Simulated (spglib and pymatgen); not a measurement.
Space group P4/nmm, origin choice 1 (No. 129); a = 3.6819 Å, b = 3.6819 Å, c = 7.2265 Å, α = 90.00°, β = 90.00°, γ = 90.00°

```json
[
 {"atom": "Zr", "site": "2c", "symmetry": "4mm", "x": "0.0000", "y": "0.5000", "z": "0.3589"},
 {"atom": "V", "site": "2a", "symmetry": "-4m2", "x": "0.0000", "y": "0.0000", "z": "0.0000"},
 {"atom": "Si", "site": "2c", "symmetry": "4mm", "x": "0.5000", "y": "0.0000", "z": "0.2442"}
]
```

Question: Describe the stacking of atomic layers parallel to (001) and the surface mesh of an ideal cut.

Answer: Surface mesh 3.682 Å × 3.682 Å, angle 90.0°, area 13.56 Å². The stacking repeats (up to a lateral shift) every 7.226 Å. Layers (atoms within 0.1 Å grouped), per mesh:

```json
[
 {"layer": "1", "height (Å)": "0.00", "atoms": "Zr", "gap to next (Å)": "0.83"},
 {"layer": "2", "height (Å)": "0.83", "atoms": "Si", "gap to next (Å)": "1.76"},
 {"layer": "3", "height (Å)": "2.59", "atoms": "V2", "gap to next (Å)": "1.76"},
 {"layer": "4", "height (Å)": "4.36", "atoms": "Si", "gap to next (Å)": "0.83"},
 {"layer": "5", "height (Å)": "5.19", "atoms": "Zr", "gap to next (Å)": "2.04"}
]
```

Coordinates from mp-5541 of the Materials Project (computed, not measured). Analysis: spglib and pymatgen, 0.01 Å.
